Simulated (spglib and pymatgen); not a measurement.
```cif
data_As4Cl8Pr12S20
_chemical_formula_sum 'Pr12 As4 S20 Cl8'
_space_group_name_H-M_alt 'Cc'
_space_group_IT_number 9
_space_group_name_Hall 'C -2yc'
_cell_length_a 22.19580
_cell_length_b 6.98888
_cell_length_c 7.11404
_cell_angle_alpha 90.000
_cell_angle_beta 98.820
_cell_angle_gamma 90.000
loop_
_atom_site_label
_atom_site_type_symbol
_atom_site_symmetry_multiplicity
_atom_site_Wyckoff_symbol
_atom_site_fract_x
_atom_site_fract_y
_atom_site_fract_z
_atom_site_occupancy
Pr1 Pr 4 a 0.00040 0.70700 0.00110 1
Pr2 Pr 4 a 0.14720 0.70960 0.48470 1
Pr3 Pr 4 a 0.34720 0.20170 0.34840 1
As1 As 4 a 0.30120 0.69130 0.29280 1
S1 S 4 a 0.07660 0.44480 0.24580 1
S2 S 4 a 0.42040 0.05770 0.67930 1
S3 S 4 a 0.23350 0.44680 0.32230 1
S4 S 4 a 0.26590 0.08110 0.98250 1
S5 S 4 a 0.37820 0.42530 0.01770 1
Cl1 Cl 4 a 0.13210 0.10110 0.61950 1
Cl2 Cl 4 a 0.00790 0.10960 0.86780 1
```

### Question
Decompose the zone-centre vibrations into irreducible representations and say which are IR or Raman active.

### Answer
Point group m, 22 atoms in the primitive cell, 66 modes. Γ = 33A' + 33A''. Acoustic: 2A' + A''. IR active: 31A' + 32A''. Raman active: 31A' + 32A''. Silent: none. (Labels as in phonopy's character tables, standard setting.)

Coordinates from mp-1190453 of the Materials Project (computed, not measured). Worked out with spglib and pymatgen to 0.01 Å.
